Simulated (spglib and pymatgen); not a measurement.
Space group P6/mmm (No. 191); a = b = 8.9268 Å, c = 4.0264 Å, α = β = 90.00°, γ = 120.00°

```csv
atom,site,symmetry,x,y,z
Ca,1b,6/mmm,0.0000,0.0000,0.5000
Ca,2c,-6m2,0.3333,0.6667,0.0000
Zn,3g,mmm,0.5000,0.5000,0.5000
Zn,6j,m2m,0.0000,0.2920,0.0000
Ni,6m,mm2,0.1816,0.3632,0.5000
```

Describe the stacking of atomic layers parallel to (100) and the surface mesh of an ideal cut.

Surface mesh 4.026 Å × 8.927 Å, angle 90.0°, area 35.94 Å². The stacking repeats (up to a lateral shift) every 7.731 Å. Layers (atoms within 0.1 Å grouped), per mesh:

```json
[
 {"layer": "1", "height (Å)": "0.00", "atoms": "Zn3 Ca", "gap to next (Å)": "1.40"},
 {"layer": "2", "height (Å)": "1.40", "atoms": "Ni2", "gap to next (Å)": "0.85"},
 {"layer": "3", "height (Å)": "2.26", "atoms": "Zn2", "gap to next (Å)": "0.32"},
 {"layer": "4", "height (Å)": "2.58", "atoms": "Ca", "gap to next (Å)": "0.23"},
 {"layer": "5", "height (Å)": "2.81", "atoms": "Ni", "gap to next (Å)": "1.06"},
 {"layer": "6", "height (Å)": "3.87", "atoms": "Zn2", "gap to next (Å)": "1.06"},
 {"layer": "7", "height (Å)": "4.92", "atoms": "Ni", "gap to next (Å)": "0.23"},
 {"layer": "8", "height (Å)": "5.15", "atoms": "Ca", "gap to next (Å)": "0.32"},
 {"layer": "9", "height (Å)": "5.47", "atoms": "Zn2", "gap to next (Å)": "0.85"},
 {"layer": "10", "height (Å)": "6.33", "atoms": "Ni2", "gap to next (Å)": "1.40"}
]
```

Structure: Materials Project mp-542953, relaxed with DFT. Worked out with spglib and pymatgen to 0.01 Å.
